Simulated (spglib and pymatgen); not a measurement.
An unreduced description of a crystal follows.

```xyz
9
Lattice="-5.6635 5.4141 -2.6818 6.9286 -2.4700 0.7885 -12.2058 -2.5235 -4.7629" Properties=species:S:1:pos:R:3 pbc="T T T"
Pt    -7.2549    -2.3524    -3.8987
Pt    -2.9754    -1.0206    -2.6266
Pt     0.6715    -1.1608    -0.4078
Sc    -4.4037     1.4019    -3.4722
Sc    -9.9939    -1.3760    -4.2104
Sc    -0.8247     0.8544    -1.9322
Sn    -7.4118     0.3430    -3.4704
Sn    -2.4312     3.5584    -2.4592
Sn   -11.6754     0.9210    -5.4203
```

Question: What is the symmetry of this crystal? Give space group, standard cell and sites.

Answer: Hexagonal, point group -6m2, Pearson symbol hP9; the primitive cell holds 9 atoms. Sites, in one of the equivalent choices of origin:

Space group P-62m (No. 189); a = b = 7.398 Å, c = 3.722 Å, α = β = 90.00°, γ = 120.00°

```tsv
atom	site	symmetry	x	y	z
Sc	3g	m2m	0.6047	0.6047	0.5000
Sn	3f	m2m	0.2707	0.2707	0.0000
Pt	2c	-6..	0.3333	0.6667	0.0000
Pt	1b	-62m	0.0000	0.0000	0.5000
```

Coordinates from mp-1084775 of the Materials Project (computed, not measured). Analysis: spglib and pymatgen, 0.01 Å.
